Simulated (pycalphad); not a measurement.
# Effect of Cr content in Al-Cr

CALPHAD calculation (pycalphad, COST 507 light-alloy database (1999)), 1 atm. The data set is of 1999 and partly superseded. Amounts are mole fractions of atoms. Diffusion is slow at the low end, where real alloys seldom reach equilibrium.

```tsv
alloy	liquidus (°C)	first solid	solidus (°C)	phases at 227 °C
Al-8.679Cr (wt.%)	909	AL11CR2	662	fcc 0.65, AL13CR2 0.35
Al-24.03Cr (wt.%)	1032	AL9CR4_L	770	AL13CR2 0.63, AL11CR2 0.37
Al-30.85Cr (wt.%)	1119	AL9CR4_H	941	AL4CR 0.74, AL11CR2 0.26
Al-43.08Cr (wt.%)	1263	AL8CR5_H	1025	AL9CR4_L 0.76, AL4CR 0.24
```

Database names, with the compositions (at.%) that they take in these runs: AL11CR2: Al 85 Cr 15; AL13CR2: Al 87 Cr 13; AL9CR4_L: Al 69 Cr 31; AL4CR: Al 80 Cr 20; AL9CR4_H: Al 69 Cr 31; AL8CR5_H: Al 62 Cr 38.
